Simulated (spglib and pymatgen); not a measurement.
The cell below is in an arbitrary setting: basis, origin, orientation and order of atoms are not standard.

```yaml
crystal:
  lattice:
    - [-2.07951, -14.10450, 5.73043]
    - [8.50681, 14.10450, -5.73043]
    - [-6.42730, 14.10450, 0.00000]
  atoms:
    - { symbol: B, position: [0.22403, 0.34441, 0.78172] }
    - { symbol: B, position: [0.05846, 0.78398, 0.48785] }
    - { symbol: B, position: [0.73048, 0.60226, 0.84159] }
    - { symbol: B, position: [0.94237, 0.41929, 0.92518] }
    - { symbol: B, position: [0.60975, 0.58667, 0.09256] }
    - { symbol: B, position: [0.10330, 0.32882, 0.03269] }
    - { symbol: B, position: [0.77532, 0.14710, 0.38643] }
    - { symbol: B, position: [0.89141, 0.51179, 0.94910] }
    - { symbol: Eu, position: [0.60817, 0.35457, 0.13662] }
    - { symbol: Eu, position: [0.22561, 0.57651, 0.73766] }
    - { symbol: Eu, position: [0.31371, 0.56011, 0.34216] }
    - { symbol: Eu, position: [0.52007, 0.37097, 0.53212] }
    - { symbol: S, position: [0.43126, 0.83747, 0.07227] }
    - { symbol: S, position: [0.63342, 0.23991, 0.68303] }
    - { symbol: S, position: [0.52596, 0.63245, 0.07557] }
    - { symbol: S, position: [0.25351, 0.79354, 0.68515] }
    - { symbol: S, position: [0.20036, 0.69117, 0.19125] }
    - { symbol: S, position: [0.77779, 0.16128, 0.50353] }
    - { symbol: S, position: [0.05599, 0.76980, 0.37075] }
    - { symbol: S, position: [0.40252, 0.09361, 0.80201] }
    - { symbol: S, position: [0.58027, 0.13754, 0.18913] }
    - { symbol: S, position: [0.47533, 0.35882, 0.70107] }
    - { symbol: S, position: [0.55905, 0.61632, 0.66791] }
    - { symbol: S, position: [0.94588, 0.85209, 0.08689] }
    - { symbol: S, position: [0.30782, 0.29863, 0.79871] }
    - { symbol: S, position: [0.35845, 0.57226, 0.17321] }
    - { symbol: S, position: [0.88790, 0.07899, 0.78739] }
    - { symbol: S, position: [0.27473, 0.31476, 0.20637] }
```

### Question
Reduce this cell to its standard setting and name the space group.

### Answer
Monoclinic, point group 2/m, Pearson symbol mP28; the primitive cell holds 28 atoms. Sites, in one of the equivalent choices of origin:

Space group P2₁/c (No. 14); a = 6.4273 Å, b = 14.1045 Å, c = 6.0961 Å, α = γ = 90.00°, β = 109.95°

```json
[
 {"atom": "Eu", "site": "4e", "symmetry": "1", "x": "0.1895", "y": "0.6028", "z": "0.3023"},
 {"atom": "B", "site": "4e", "symmetry": "1", "x": "0.2677", "y": "0.2724", "z": "0.3231"},
 {"atom": "B", "site": "4e", "symmetry": "1", "x": "0.4657", "y": "0.4163", "z": "0.0717"},
 {"atom": "S", "site": "4e", "symmetry": "1", "x": "0.3706", "y": "0.4012", "z": "0.3348"},
 {"atom": "S", "site": "4e", "symmetry": "1", "x": "0.0800", "y": "0.2394", "z": "0.0086"},
 {"atom": "S", "site": "4e", "symmetry": "1", "x": "0.7368", "y": "0.4927", "z": "0.1424"},
 {"atom": "S", "site": "4e", "symmetry": "1", "x": "0.5285", "y": "0.1963", "z": "0.4422"}
]
```

Structure: Materials Project mp-510243, relaxed with DFT. (spglib and pymatgen; tolerance 0.01 Å.)
